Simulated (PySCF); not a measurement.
Gas-phase reaction: 3 BH₃ + 2 C₃H₆ (cyclic) + 3 CH₂Cl₂ = 3 BHCl₂ + 3 C₃H₈

Energies from PySCF, thermal terms from the rigid-rotor harmonic-oscillator model, ideal gas at 1 bar. † marks an energy on the PBE0/def2-TZVP geometry and frequencies; other levels use their own. CCSD(T) freezes the core. 6-31G* has spherical d functions here. All species are closed-shell singlets. B3LYP is the form with VWN-RPA correlation. CCSD(T) isn't extrapolated to the basis-set limit; its ΔH°(298 K) is -1312.8 kJ in def2-SVP and -1199.2 kJ in def2-TZVPP. The harmonic model lacks anharmonicity and excited electronic states, which grow with temperature; levels with a mode under 35 cm⁻¹ are left out. Internal rotation in C₃H₈ is treated as a harmonic vibration of one conformer, which makes the entropy rough.

ΔH° and ΔS° at 298 K: B3LYP/6-31G* -1191 kJ, -242 J/K; CCSD(T)/def2-SVP† -1313 kJ, -239 J/K; CCSD(T)/def2-TZVPP† -1199 kJ, -239 J/K.

Task: With the heat capacities included, give log10 K (1 bar) at 800, 1400, 1600, 1800, 2000 K from B3LYP/6-31G*, CCSD(T)/def2-SVP†, CCSD(T)/def2-TZVPP†.

Result: 
```csv
T (K),B3LYP/6-31G*,CCSD(T)/def2-SVP†,CCSD(T)/def2-TZVPP†
800,65.1,73.1,65.7
1400,31.8,36.5,32.2
1600,26.3,30.4,26.7
1800,22.0,25.7,22.4
2000,18.6,22.0,19.0
```
